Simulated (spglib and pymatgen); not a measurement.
Space group P-3m1 (No. 164); a = 5.9365 Å, b = 5.9365 Å, c = 7.8401 Å, α = 90.00°, β = 90.00°, γ = 120.00°

| atom | site | symmetry | x | y | z |
|---|---|---|---|---|---|
| Rb | 1a | -3m. | 0.0000 | 0.0000 | 0.0000 |
| Sc | 1b | -3m. | 0.0000 | 0.0000 | 0.5000 |
| W | 2d | 3m. | 0.3333 | 0.6667 | 0.2679 |
| O | 6i | .m. | 0.1641 | 0.3282 | 0.3392 |
| O | 2d | 3m. | 0.3333 | 0.6667 | 0.0415 |

### Question
List the strongest reflections for Cu Kα1 radiation (λ = 1.54056 Å).

### Answer
Simulated powder pattern, Cu Kα1, λ = 1.54056 Å (kinematic, ideal powder, no thermal factors, no anomalous dispersion; the 30 strongest lines at most, above 1 %, up to 2θ = 90°):

| 2θ (°) | d (Å) | I/Imax (%) | hkl |
|---|---|---|---|
| 20.64 | 4.299 | 100 | (0 1 -1 1)+(1 0 -1 1) |
| 22.66 | 3.920 | 6.1 | (0002) |
| 28.61 | 3.117 | 33 | (1 0 -1 2)+(0 1 -1 2) |
| 30.08 | 2.968 | 41 | (1 1 -2 0) |
| 34.28 | 2.613 | 3.2 | (0003) |
| 36.76 | 2.443 | 13 | (2 0 -2 1)+(0 2 -2 1) |
| 37.99 | 2.366 | 6.1 | (1 1 -2 2) |
| 38.62 | 2.330 | 13 | (0 1 -1 3)+(1 0 -1 3) |
| 42.00 | 2.150 | 13 | (2 0 -2 2)+(0 2 -2 2) |
| 46.28 | 1.960 | 3.0 | (0004) |
| 48.21 | 1.886 | 22 | (1 2 -3 1)+(2 1 -3 1) |
| 49.71 | 1.833 | 7.5 | (2 0 -2 3)+(0 2 -2 3) |
| 49.74 | 1.831 | 2.9 | (1 0 -1 4)+(0 1 -1 4) |
| 52.52 | 1.741 | 13 | (2 1 -3 2)+(1 2 -3 2) |
| 53.42 | 1.714 | 8.2 | (3 0 -3 0) |
| 56.19 | 1.636 | 14 | (1 1 -2 4) |
| 59.20 | 1.559 | 8.0 | (1 2 -3 3)+(2 1 -3 3) |
| 61.81 | 1.500 | 4.0 | (0 1 -1 5)+(1 0 -1 5) |
| 62.53 | 1.484 | 7.4 | (2 2 -4 0) |
| 66.61 | 1.403 | 8.3 | (3 1 -4 1)+(1 3 -4 1) |
| 70.18 | 1.340 | 5.3 | (1 3 -4 2)+(3 1 -4 2) |
| 70.26 | 1.339 | 4.3 | (2 0 -2 5)+(0 2 -2 5) |
| 73.32 | 1.290 | 6.2 | (0 3 -3 4)+(3 0 -3 4) |
| 74.92 | 1.266 | 2.7 | (1 0 -1 6)+(0 1 -1 6) |
| 75.96 | 1.252 | 4.0 | (3 1 -4 3)+(1 3 -4 3) |
| 78.28 | 1.220 | 4.1 | (1 2 -3 5)+(2 1 -3 5) |
| 81.24 | 1.183 | 3.7 | (2 2 -4 4) |
| 82.67 | 1.166 | 4.6 | (2 3 -5 1)+(3 2 -5 1) |
| 86.00 | 1.129 | 3.2 | (3 2 -5 2)+(2 3 -5 2) |
| 86.72 | 1.122 | 4.3 | (4 1 -5 0) |

Structure: Materials Project mp-1209159, relaxed with DFT. Worked out with spglib and pymatgen to 0.01 Å.
